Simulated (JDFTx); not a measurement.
An input for JDFTx (a modified build) (Ni(100), CANDLE, water, 1 M KF; bohr, hartree) and the course of its log:

```
lattice \
  4.6436280312 0.0000000000 0.0000000000 \
  0.0000000000 4.6436280312 0.0000000000 \
  0.0000000000 0.0000000000 46.6762352783
coords-type Lattice
ion Ni 0.5000000000 0.5000000000 -0.1758679150 0
ion Ni 0.0000000000 0.0000000000 -0.1055207490 0
ion Ni 0.5000000000 0.5000000000 -0.0351735830 0
ion Ni 0.0000000000 0.0000000000 0.0351735830 0
ion Ni 0.5000000000 0.5000000000 0.1055207490 0
ion Ni 0.0000000000 0.0000000000 0.1758679150 0
ion-species pseudo/ni_pbe_v1.4.upf
elec-cutoff 20 100
elec-ex-corr gga-PBE
coulomb-interaction Slab 001
coulomb-truncation-embed 0 0 0
kpoint-folding 10 10 1
elec-smearing Fermi 0.004
elec-n-bands 72
spintype z-spin
elec-initial-magnetization 4.2 no
initial-magnetic-moments Ni 0.7 0.7 0.7 0.7 0.7 0.7
electronic-scf nIterations 100 energyDiffThreshold 1e-08 mixFraction 0.3
fluid LinearPCM
pcm-variant CANDLE
fluid-solvent H2O
fluid-cation K+ 1
fluid-anion F- 1
fluid-minimize nIterations 400 knormThreshold 1e-11
wavefunction read vac.wfns
elec-initial-eigenvals vac.eigenvals
dump-name f0.$VAR
dump End State Ecomponents EigStats BandEigs Forces ElecDensity IonicPositions Fillings Kpoints Dtot FluidDebug BoundCharge FluidDensity
```

```
[one cycle in 5 is shown, and the last three; fluid-solver lines are left out]
	FillingsUpdate:  mu: -0.172813145  nElectrons: 108.000000  magneticMoment: [ Abs: 4.66112  Tot: +4.09603 ]
SCF: Cycle:  0   F: -1027.370716818504434   dF: +5.578e-06   |Residual|: 2.440e-03   |deigs|: 6.884e-05
	FillingsUpdate:  mu: -0.171321813  nElectrons: 108.000000  magneticMoment: [ Abs: 4.65589  Tot: +4.09524 ]
SCF: Cycle:  5   F: -1027.370742196125320   dF: -3.800e-06   |Residual|: 5.001e-04   |deigs|: 6.303e-04
	FillingsUpdate:  mu: -0.169999279  nElectrons: 108.000000  magneticMoment: [ Abs: 4.65875  Tot: +4.09474 ]
SCF: Cycle: 10   F: -1027.370744118859420   dF: -1.557e-07   |Residual|: 1.424e-04   |deigs|: 7.913e-05
	FillingsUpdate:  mu: -0.169839162  nElectrons: 108.000000  magneticMoment: [ Abs: 4.65900  Tot: +4.09494 ]
SCF: Cycle: 15   F: -1027.370744423010592   dF: -1.974e-08   |Residual|: 1.168e-04   |deigs|: 1.534e-04
	FillingsUpdate:  mu: -0.169811195  nElectrons: 108.000000  magneticMoment: [ Abs: 4.65909  Tot: +4.09518 ]
SCF: Cycle: 20   F: -1027.370744449373433   dF: -3.854e-09   |Residual|: 3.902e-05   |deigs|: 1.418e-04
	FillingsUpdate:  mu: -0.169796041  nElectrons: 108.000000  magneticMoment: [ Abs: 4.65905  Tot: +4.09523 ]
SCF: Cycle: 25   F: -1027.370744314621106   dF: +1.288e-07   |Residual|: 1.776e-04   |deigs|: 7.156e-05
	FillingsUpdate:  mu: -0.169801419  nElectrons: 108.000000  magneticMoment: [ Abs: 4.65906  Tot: +4.09522 ]
SCF: Cycle: 30   F: -1027.370744433004802   dF: +1.951e-08   |Residual|: 7.345e-05   |deigs|: 1.547e-05
	FillingsUpdate:  mu: -0.169796330  nElectrons: 108.000000  magneticMoment: [ Abs: 4.65906  Tot: +4.09522 ]
SCF: Cycle: 35   F: -1027.370744400381227   dF: +3.416e-08   |Residual|: 1.106e-04   |deigs|: 3.878e-05
	FillingsUpdate:  mu: -0.169818441  nElectrons: 108.000000  magneticMoment: [ Abs: 4.65906  Tot: +4.09521 ]
SCF: Cycle: 40   F: -1027.370744460052720   dF: -7.619e-08   |Residual|: 1.726e-05   |deigs|: 2.492e-05
	FillingsUpdate:  mu: -0.169812955  nElectrons: 108.000000  magneticMoment: [ Abs: 4.65906  Tot: +4.09521 ]
SCF: Cycle: 45   F: -1027.370744460256674   dF: -3.739e-08   |Residual|: 1.904e-05   |deigs|: 1.472e-05
	FillingsUpdate:  mu: -0.169813418  nElectrons: 108.000000  magneticMoment: [ Abs: 4.65906  Tot: +4.09520 ]
SCF: Cycle: 50   F: -1027.370744412313798   dF: -1.651e-07   |Residual|: 1.143e-04   |deigs|: 1.601e-05
	FillingsUpdate:  mu: -0.169809394  nElectrons: 108.000000  magneticMoment: [ Abs: 4.65906  Tot: +4.09520 ]
SCF: Cycle: 55   F: -1027.370744435130518   dF: +2.542e-08   |Residual|: 1.185e-04   |deigs|: 2.648e-06
	FillingsUpdate:  mu: -0.169834362  nElectrons: 108.000000  magneticMoment: [ Abs: 4.65906  Tot: +4.09520 ]
SCF: Cycle: 60   F: -1027.370744395219845   dF: +1.182e-08   |Residual|: 1.104e-04   |deigs|: 2.031e-05
	FillingsUpdate:  mu: -0.169813259  nElectrons: 108.000000  magneticMoment: [ Abs: 4.65906  Tot: +4.09520 ]
SCF: Cycle: 65   F: -1027.370744452820418   dF: -1.193e-07   |Residual|: 5.086e-05   |deigs|: 3.119e-05
	FillingsUpdate:  mu: -0.169830432  nElectrons: 108.000000  magneticMoment: [ Abs: 4.65906  Tot: +4.09520 ]
SCF: Cycle: 70   F: -1027.370744134537290   dF: +3.189e-07   |Residual|: 2.332e-04   |deigs|: 1.722e-05
	FillingsUpdate:  mu: -0.169812838  nElectrons: 108.000000  magneticMoment: [ Abs: 4.65907  Tot: +4.09520 ]
SCF: Cycle: 75   F: -1027.370744436238738   dF: -2.039e-08   |Residual|: 8.126e-05   |deigs|: 1.939e-05
	FillingsUpdate:  mu: -0.169845094  nElectrons: 108.000000  magneticMoment: [ Abs: 4.65907  Tot: +4.09520 ]
SCF: Cycle: 80   F: -1027.370744342655371   dF: +5.965e-08   |Residual|: 1.513e-04   |deigs|: 3.233e-05
	FillingsUpdate:  mu: -0.169788091  nElectrons: 108.000000  magneticMoment: [ Abs: 4.65907  Tot: +4.09520 ]
SCF: Cycle: 85   F: -1027.370744231973731   dF: +1.526e-07   |Residual|: 2.106e-04   |deigs|: 2.296e-05
	FillingsUpdate:  mu: -0.169831273  nElectrons: 108.000000  magneticMoment: [ Abs: 4.65907  Tot: +4.09520 ]
SCF: Cycle: 90   F: -1027.370744047243306   dF: +4.060e-07   |Residual|: 2.786e-04   |deigs|: 1.350e-05
	FillingsUpdate:  mu: -0.169812907  nElectrons: 108.000000  magneticMoment: [ Abs: 4.65906  Tot: +4.09520 ]
SCF: Cycle: 95   F: -1027.370744419863740   dF: -1.290e-07   |Residual|: 1.067e-04   |deigs|: 1.585e-05
	FillingsUpdate:  mu: -0.169814315  nElectrons: 108.000000  magneticMoment: [ Abs: 4.65907  Tot: +4.09520 ]
SCF: Cycle: 97   F: -1027.370744451223800   dF: -6.723e-08   |Residual|: 5.309e-05   |deigs|: 2.090e-05
	FillingsUpdate:  mu: -0.169841845  nElectrons: 108.000000  magneticMoment: [ Abs: 4.65907  Tot: +4.09520 ]
SCF: Cycle: 98   F: -1027.370743930270237   dF: +5.210e-07   |Residual|: 2.971e-04   |deigs|: 2.784e-05
	FillingsUpdate:  mu: -0.169813531  nElectrons: 108.000000  magneticMoment: [ Abs: 4.65907  Tot: +4.09520 ]
SCF: Cycle: 99   F: -1027.370744418649338   dF: -4.884e-07   |Residual|: 1.078e-04   |deigs|: 2.887e-05
SCF: None of the convergence criteria satisfied after 100 iterations.
IonicMinimize: Iter:   0  F: -1027.370744418649338  |grad|_K:  0.000e+00
IonicMinimize: Converged (|grad|_K<1.000000e-04).
```

This run gave no converged result. The loop ran out of cycles short of its threshold. It has stalled and not diverged: the last ten energies span 5e-07 Ha, so the total is near its end, but levels, forces and charges aren't shown converged.
